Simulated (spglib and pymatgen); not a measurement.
CeCuSe2 in P2₁/c

```cif
data_Ce4Cu4Se8
_chemical_formula_sum 'Ce4 Cu4 Se8'
_space_group_name_H-M_alt 'P21/c'
_space_group_IT_number 14
_space_group_name_Hall '-P 2ybc'
_cell_length_a 6.78999
_cell_length_b 7.52574
_cell_length_c 7.20312
_cell_angle_alpha 90.000
_cell_angle_beta 97.128
_cell_angle_gamma 90.000
loop_
_space_group_symop_operation_xyz
  'x, y, z'
  '-x, -y, -z'
  '-x, y+1/2, -z+1/2'
  'x, -y+1/2, z+1/2'
loop_
_atom_site_label
_atom_site_type_symbol
_atom_site_symmetry_multiplicity
_atom_site_Wyckoff_symbol
_atom_site_fract_x
_atom_site_fract_y
_atom_site_fract_z
_atom_site_occupancy
Ce1 Ce 4 e 0.69095 0.45114 0.30083 1
Cu1 Cu 4 e 0.06396 0.34034 0.04388 1
Se1 Se 4 e 0.40962 0.27561 0.00232 1
Se2 Se 4 e 0.09422 0.61371 0.27973 1
```

Q: Decompose the zone-centre vibrations into irreducible representations and say which are IR or Raman active.

A: Point group 2/m, 16 atoms in the primitive cell, 48 modes. Γ = 12Ag + 12Bg + 12Au + 12Bu. Acoustic: Au + 2Bu. IR active: 11Au + 10Bu. Raman active: 12Ag + 12Bg. Silent: none. (Labels as in phonopy's character tables, standard setting.)

Coordinates from mp-11791 of the Materials Project (computed, not measured). By spglib and pymatgen, symprec 0.01 Å.
